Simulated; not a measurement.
Band structure of Cu₂Ca₂Si₃O₁₂H₄ (P1, 46 atoms in the cell).

```xyz
46
Lattice="5.6550 0.0000 0.0000 0.0000 12.8840 0.0000 -0.7526 0.0000 6.9504" Properties=species:S:1:pos:R:3 pbc="T T T"
Cu     0.8947     9.6358     3.2908
Cu     4.0946     3.2432     3.4696
Cu     3.5829     9.7169     3.4441
Cu     1.1864     3.1669     3.4906
Ca    -0.5785    11.5169     5.8392
Ca     5.3853     5.1653     1.0382
Ca     5.2740     1.3688     1.1386
Ca    -0.5910     7.8415     5.8463
Si     2.3144    11.8123     1.7097
Si     2.4921     5.4461     5.4290
Si     2.6156     0.9322     5.3204
Si     2.3542     7.5890     1.6158
Si     2.5075     9.6103     6.5241
Si     2.5118     3.1182     0.3590
O      3.7005     9.8457     5.7120
O      1.1567     3.3229     1.3717
O      3.3062    10.9811     0.5778
O      1.6041     4.4693     6.3889
O      1.6909     1.9085     6.4219
O      3.4219     8.3341     0.4985
O      2.3373    10.9834     3.0753
O      2.6773     4.4877     3.9141
O      2.7213     1.9870     3.9206
O      2.3167     8.3694     3.0013
O      1.0926     9.7726     5.7539
O      3.8245     3.2960     1.1545
O      1.0084    12.1344     1.1584
O      3.8404     5.7842     5.8364
O      3.9765     0.5651     5.8387
O      0.9787     7.0288     1.0980
O      1.4491    12.5813     5.0492
O      3.3122     6.2144     1.9913
O      3.4090     0.2588     1.9868
O      1.5784     6.7312     4.9740
O      5.1131    10.9316     3.4490
O     -0.1772     4.5500     3.4235
O     -0.4079     2.0719     3.3347
O      5.0678     8.3287     3.5646
H      5.2511    11.8509     2.8227
H     -0.3771     5.3614     4.1675
H     -0.3468     0.9941     4.2482
H      5.3174     7.4560     2.7700
H      4.1959    11.0273     4.2845
H      0.7941     4.5708     2.7242
H      0.8140     1.7702     2.5382
H      4.0641     8.1998     4.2931
```

Computed with PBEsol, default PAW files made with PBE (plane waves).

Settings: basis.ecutwfc = 30.9 Ry; kpoints.mp_grid.grid = 3 2 3; hamiltonian.xc = pbesol; hamiltonian.pseudopotentials = {kind: paw} (the program's default PAW files); scf.occupations.method = methfessel_paxton; scf.occupations.width = 0.0073 Ry; kpoints.band_path.npoints = 6.

The starting cell comes from a database of published, mostly measured structures (it also holds non-ambient and calculated ones), without a prior relaxation at this level. Its atoms were displaced at random from the sites of space group no. 11. Spin polarisation is off, so a magnetic state, if there is one, cannot be reached. The run gives no clean gap (levels at the Fermi energy touch, overlap or are partly filled at this smearing), which alone does not show that the compound is a metal.

Levels in eV from the Fermi level, bands 143 to 150:
```csv
point,143,144,145,146,147,148,149,150
Γ,-0.40,-0.30,-0.06,0.03,0.07,0.26,0.98,1.47
Y,-0.38,-0.33,-0.09,0.01,0.08,0.32,1.26,1.62
H,-0.44,-0.35,-0.27,-0.09,-0.01,0.11,1.55,1.82
C,-0.45,-0.35,-0.27,-0.09,-0.02,0.11,1.55,1.83
E,-0.44,-0.31,-0.27,-0.10,0.00,0.05,1.55,1.83
M1,-0.44,-0.31,-0.27,-0.09,0.00,0.05,1.55,1.82
A,-0.40,-0.30,-0.27,-0.09,-0.03,0.04,1.51,1.77
X,-0.40,-0.36,-0.29,-0.12,0.02,0.12,1.50,1.77
H1,-0.44,-0.35,-0.27,-0.09,-0.01,0.11,1.55,1.82
```

Bands cross the Fermi level along this path, so the cell is metallic at this level.

Keys are those of the program.
